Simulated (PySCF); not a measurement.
Gas-phase reaction: AlH3.NH3 → Al + 6 H + N

Computed with PySCF (xtb for GFN2) and rigid-rotor harmonic-oscillator thermochemistry at 1 bar. † marks an energy on the PBE0/def2-TZVP geometry and frequencies; other levels use their own. MP2 and CCSD(T) freeze the core. Open shells (unrestricted): Al (multiplicity 2, electronic degeneracy 6), H (multiplicity 2), N (multiplicity 4); the rest are closed-shell singlets. GFN2 has no spin-polarisation term. Spin-orbit splitting is ignored; it lowers the true energy and changes the entropy of Al. B3LYP is the form with VWN-RPA correlation. Adducts (AlH3.NH3) have no counterpoise correction, and HF, PBE, BLYP, B3LYP and PBE0 lack dispersion. AlH3.NH3: computed as isolated molecules; such fragments, hydroxides, amides, oligomers or adducts are transient or little studied in the gas. MP2 isn't extrapolated to the basis-set limit; its ΔH°(298 K) is 1985.3 kJ in def2-SVP and 2067.4 kJ in def2-TZVPP. CCSD(T) isn't extrapolated to the basis-set limit; its ΔH°(298 K) is 2017.3 kJ in def2-SVP and 2094.9 kJ in def2-TZVPP. The harmonic model lacks anharmonicity and excited electronic states, which grow with temperature; levels with a mode under 35 cm⁻¹ are left out.

ΔH° and ΔS° at 298 K: B3LYP/def2-TZVP† 2131 kJ, 736 J/K; CCSD(T)/def2-SVP† 2017 kJ, 736 J/K; CCSD(T)/def2-TZVPP† 2095 kJ, 736 J/K; GFN2-xTB 3009 kJ, 726 J/K; M06-2X/def2-TZVP† 2114 kJ, 736 J/K; MP2/def2-SVP† 1985 kJ, 736 J/K.

Question: With the heat capacities included, give log10 K (1 bar) at 500, 1000, 1600, 1800, 2500 K from B3LYP/def2-TZVP†, CCSD(T)/def2-SVP†, CCSD(T)/def2-TZVPP†, GFN2-xTB, M06-2X/def2-TZVP†, MP2/def2-SVP†.

Answer: 
| T (K) | B3LYP/def2-TZVP† | CCSD(T)/def2-SVP† | CCSD(T)/def2-TZVPP† | GFN2-xTB | M06-2X/def2-TZVP† | MP2/def2-SVP† |
|---|---|---|---|---|---|---|
| 500 | -183.7 | -171.8 | -179.9 | -276.0 | -181.9 | -168.5 |
| 1000 | -71.1 | -65.1 | -69.2 | -117.7 | -70.2 | -63.4 |
| 1600 | -28.5 | -24.8 | -27.3 | -58.0 | -27.9 | -23.7 |
| 1800 | -20.6 | -17.3 | -19.5 | -46.9 | -20.1 | -16.4 |
| 2500 | -2.9 | -0.5 | -2.1 | -22.1 | -2.5 | 0.2 |
